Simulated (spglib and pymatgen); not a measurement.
Ti3Pt5: a form to analyse

```cif
data_Pt20Ti12
_chemical_formula_sum 'Ti12 Pt20'
_space_group_name_H-M_alt 'Ibam'
_space_group_IT_number 72
_space_group_name_Hall '-I 2 2c'
_cell_length_a 5.45340
_cell_length_b 10.99492
_cell_length_c 8.22415
_cell_angle_alpha 90.000
_cell_angle_beta 90.000
_cell_angle_gamma 90.000
loop_
_atom_site_label
_atom_site_type_symbol
_atom_site_symmetry_multiplicity
_atom_site_Wyckoff_symbol
_atom_site_fract_x
_atom_site_fract_y
_atom_site_fract_z
_atom_site_occupancy
Ti1 Ti 8 j 0.29178 0.14534 0.00000 1
Ti2 Ti 4 a 0.00000 0.00000 0.25000 1
Pt1 Pt 8 j 0.28851 0.39704 0.00000 1
Pt2 Pt 8 g 0.00000 0.24285 0.25000 1
Pt3 Pt 4 b 0.00000 0.50000 0.25000 1
```

List the strongest reflections for Cu Kα1 radiation (λ = 1.54056 Å).

Simulated powder pattern, Cu Kα1, λ = 1.54056 Å (kinematic, ideal powder, no thermal factors, no anomalous dispersion; the 30 strongest lines at most, above 1 %, up to 2θ = 90°):

| 2θ (°) | d (Å) | I/Imax (%) | hkl |
|---|---|---|---|
| 21.59 | 4.112 | 4.3 | (002) |
| 25.41 | 3.503 | 42 | (121) |
| 27.06 | 3.293 | 12 | (022) |
| 28.35 | 3.146 | 15 | (112) |
| 29.34 | 3.042 | 8.7 | (130) |
| 35.61 | 2.519 | 5.2 | (211) |
| 36.72 | 2.445 | 7.9 | (132) |
| 36.76 | 2.443 | 5.3 | (220) |
| 38.23 | 2.352 | 12 | (141) |
| 39.40 | 2.285 | 98 | (042) |
| 39.63 | 2.272 | 100 | (202) |
| 40.28 | 2.237 | 13 | (123) |
| 42.73 | 2.114 | 5.1 | (231) |
| 44.00 | 2.056 | 41 | (004) |
| 46.90 | 1.936 | 54 | (240) |
| 49.82 | 1.829 | 5.5 | (143) |
| 52.18 | 1.751 | 5.6 | (242) |
| 61.17 | 1.514 | 4.1 | (125) |
| 65.37 | 1.426 | 5.0 | (262) |
| 66.26 | 1.409 | 39 | (244) |
| 68.18 | 1.374 | 6.3 | (080) |
| 68.80 | 1.363 | 7.2 | (400) |
| 71.68 | 1.316 | 5.4 | (181) |
| 77.80 | 1.227 | 14 | (046) |
| 77.95 | 1.225 | 14 | (206) |
| 79.98 | 1.199 | 4.0 | (183) |
| 81.84 | 1.176 | 14 | (282) |
| 82.28 | 1.171 | 16 | (442) |
| 84.78 | 1.143 | 7.2 | (084) |
| 85.36 | 1.136 | 8.3 | (404) |

The structure is the DFT-relaxed one (GGA, GGA+U or r2SCAN) of Materials Project entry mp-30851. Worked out with spglib and pymatgen to 0.01 Å.
